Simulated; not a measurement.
A series of runs on Y₃SiS₂ (Immm, 6 atoms in the cell)

```xyz
6
Lattice="-2.0446 2.8757 6.1306 2.0446 -2.8757 6.1306 2.0446 2.8757 -6.1306" Properties=species:S:1:pos:R:3 pbc="T T T"
Y      0.0000     2.8757     4.1172
Y      2.0446     0.0000     2.0134
Y      0.0000     2.8757     0.0000
Si     0.0000     0.0000     0.0000
S      0.0000     0.0000     8.1835
S      0.0000     0.0000     4.0777
```

Base run A: r2SCAN, default PAW files made with PBE, self-consistent single point.

Its settings: basis.ecutwfc = 36.7 Ry; kpoints.mp_grid.grid = 6 6 6; hamiltonian.xc = r2scan; hamiltonian.pseudopotentials = {kind: paw} (the program's default PAW files); scf.occupations.method = fermi_dirac; scf.occupations.width = 0.0037 Ry.

The starting cell comes from a database of computed structures (which also holds hypothetical and non-ambient phases and stackings), without a prior relaxation at this level. Its lattice was rescaled by a random factor within 2.5 % of one. In the base run, with a pressure of about -5 GPa the cell is away from its equilibrium volume at this level. The program's pressure includes its estimate of the finite-basis (Pulay) stress. The cutoff lies below the one recommended for these files.

ΔF is the free energy per atom less that of run A. 

Run A gave: pressure (GPa) -4.67; largest force (eV/Å) 0.188; TS (meV/atom) 1.7.

Runs:
- B: scf.occupations.method, scf.occupations.width = gaussian, 0.0073 Ry
- C: scf.occupations.method, scf.occupations.width = gaussian, 0.0147 Ry
- D: scf.occupations.method, scf.occupations.width = fermi_dirac, 0.0147 Ry
- E: scf.occupations.method, scf.occupations.width = fermi_dirac, 0.022 Ry
- F: scf.occupations.method, scf.occupations.width = methfessel_paxton, 0.0073 Ry
- G: scf.occupations.method, scf.occupations.width = methfessel_paxton, 0.022 Ry
- H: scf.occupations.method, scf.occupations.width = cold, 0.0037 Ry
- I: scf.occupations.method, scf.occupations.width = cold, 0.0073 Ry
- J: scf.occupations.method, scf.occupations.width = tetrahedron, default

What does run D change against A?

The free energy goes down by 15.8 meV/atom, the pressure goes from -4.67 to -4.56 GPa and the largest force goes from 0.188 to 0.172 eV/Å.

What does run G change against A?

The free energy rises by 1.4 meV/atom, the pressure moves little (-4.67 to -4.68 GPa) and the largest force goes from 0.188 to 0.181 eV/Å.

| run | ΔF (meV/atom) | pressure (GPa) | largest force (eV/Å) | TS (meV/atom) |
|---|---|---|---|---|
| A | 0.00 | -4.67 | 0.188 | 1.7 |
| B | 0.35 | -4.68 | 0.190 | 0.9 |
| C | -1.22 | -4.66 | 0.182 | 4.5 |
| D | -15.8 | -4.56 | 0.172 | 35.7 |
| E | -38.7 | -4.42 | 0.141 | 85.7 |
| F | 0.81 | -4.68 | 0.193 | -0.2 |
| G | 1.45 | -4.68 | 0.181 | -1.2 |
| H | 0.73 | -4.69 | 0.191 | 0.1 |
| I | 0.76 | -4.68 | 0.197 | -0.1 |
| J | 2.1 | -4.67 | 0.177 | 0.0 |

Keys are those of the program.
